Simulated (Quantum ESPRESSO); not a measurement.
Field gradients of Cs₃GaF₆ from a PBE PAW density (pw.x of a modified build of Quantum ESPRESSO, JTH datasets) with the all-electron reconstruction of Petrilli and co-workers. The input of pw.x:

```
&CONTROL
  calculation = 'scf'
  prefix = 'x'
  pseudo_dir = './pseudo'
  outdir = './out'
  tprnfor = .true.
/
&SYSTEM
  ibrav = 0
  nat = 10
  ntyp = 3
  ecutwfc = 45
  ecutrho = 180
  occupations = 'fixed'
  nbnd = 45
/
&ELECTRONS
  conv_thr = 1e-11
/
ATOMIC_SPECIES
Cs 132.905 Cs.GGA_PBE-JTH.UPF
Ga 69.723 Ga.GGA_PBE-JTH.UPF
F 18.998 F.GGA_PBE-JTH.UPF
CELL_PARAMETERS angstrom
    0.000000000000     4.701815000000     4.701815000000
    4.701815000000     0.000000000000     4.701815000000
    4.701815000000     4.701815000000     0.000000000000
ATOMIC_POSITIONS crystal
Cs     0.750000000000     0.750000000000     0.750000000000
Cs     0.250000000000     0.250000000000     0.250000000000
Cs     0.500000000000     0.500000000000     0.500000000000
Ga     0.000000000000     0.000000000000     0.000000000000
F      0.797070000000     0.202930000000     0.202930000000
F      0.202930000000     0.797070000000     0.797070000000
F      0.202930000000     0.797070000000     0.202930000000
F      0.797070000000     0.202930000000     0.797070000000
F      0.202930000000     0.202930000000     0.797070000000
F      0.797070000000     0.797070000000     0.202930000000
K_POINTS automatic
4 4 4 0 0 0
```
The geometry is a computed Materials Project entry, not a measured one. It is Cs3GaF6 in Fm-3m; whether this form has been observed was not checked. Stability against distortions was not tested. Forces on the atoms reach 0.31 eV/Å at this level.

Vzz is the sum of three terms, each taken along its main axis: the smooth valence density, the ions (nucleus and frozen core) with the augmentation charges of all other spheres, and the all-electron minus smooth density in the atom's own sphere. The split hangs on the datasets.  Cores are frozen. Against all-electron runs on small test molecules, this scheme's |Vzz| missed by −6 to +4 % (−29 % in KF) on F.

| site | smooth valence density | ions and other spheres | own sphere | Vzz (a.u.) |
|---|---|---|---|---|
| F (atoms 5, 6, 7, 8, 9, 10) | -0.157 | 0.304 | … | … |

Problem. Complete the blanks.

Solution. 
- F (atoms 5, 6, 7, 8, 9, 10), own sphere: 0.666
- F (atoms 5, 6, 7, 8, 9, 10), Vzz (a.u.): 0.813
